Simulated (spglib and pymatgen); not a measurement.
Ga3Te3I: orthorhombic, a = 11.3781 Å, b = 4.1359 Å, c = 20.1306 Å, α = 90.00°, β = 90.00°, γ = 90.00°.

**Question.** Give the spacings of the planes (2 -1 2) and (2 -2 3) and the angle between them.

**Answer.** d(2 -1 2) = 3.175 Å, d(2 -2 3) = 1.867 Å, angle between normals 15.5°; both lie in the zone [1 -2 -2].

**Question.** Compute d for (013) and (-1 -1 2) and their interplanar angle.

**Answer.** d(013) = 3.521 Å, d(-1 -1 2) = 3.626 Å, angle between normals 123.9°; both lie in the zone [5 -3 1].

**Question.** Compute d for (2 -1 2) and (3 3 -1) and their interplanar angle.

**Answer.** d(2 -1 2) = 3.175 Å, d(3 3 -1) = 1.293 Å, angle between normals 123.4°; both lie in the zone [-5 8 9].

Structure: Materials Project mp-28608, relaxed with DFT. By spglib and pymatgen, symprec 0.01 Å.
